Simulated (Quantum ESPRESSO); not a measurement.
RbH (changed cell): field gradients at the nuclei

```
CELL_PARAMETERS angstrom
      0.00000     2.98906     3.03412
      2.98906     0.00000     3.03412
      2.98906     2.98906     0.00000
ATOMIC_POSITIONS crystal
  Rb 0.50000 0.50000 0.50000
  H  0.00000 0.00000 0.00000
```
The cell was made here from a computed Materials Project entry: strained by +1 % along the cube axis and by -0.5 % across it, atoms relaxed (PBE without dispersion, pw.x of a modified build of Quantum ESPRESSO, symmetry kept). The parent is RbH in Fm-3m; whether this form has been observed was not checked. Stability against distortions was not tested.

Computed: field gradients by PBE PAW (JTH datasets; density from pw.x of Quantum ESPRESSO, gradients reconstructed from it by a script), 30 Ha, k-mesh 7×7×7 through Γ.

```
site         site symmetry  Vzz (10²¹ V/m²)   η_Q       ∣C_Q∣ (MHz)
-----------  -------------  ---------------  ----  ----------------
Rb (atom 1)          4/mmm             0.60  0.00       4.03 (⁸⁵Rb)
H (atom 2)           4/mmm        under 0.2     –  under 0.013 (²H)
```

Quadrupole moments taken as inputs (sizes, barn, from the tables of PySCF and pymatgen): ⁸⁵Rb 0.276, ²H 0.00286.

Principal values are ordered |Vxx| ≤ |Vyy| ≤ |Vzz|, η = (Vxx − Vyy)/Vzz, and C_Q = eQVzz/h is given by its size. Cores are frozen. Rb had no test against all-electron runs.
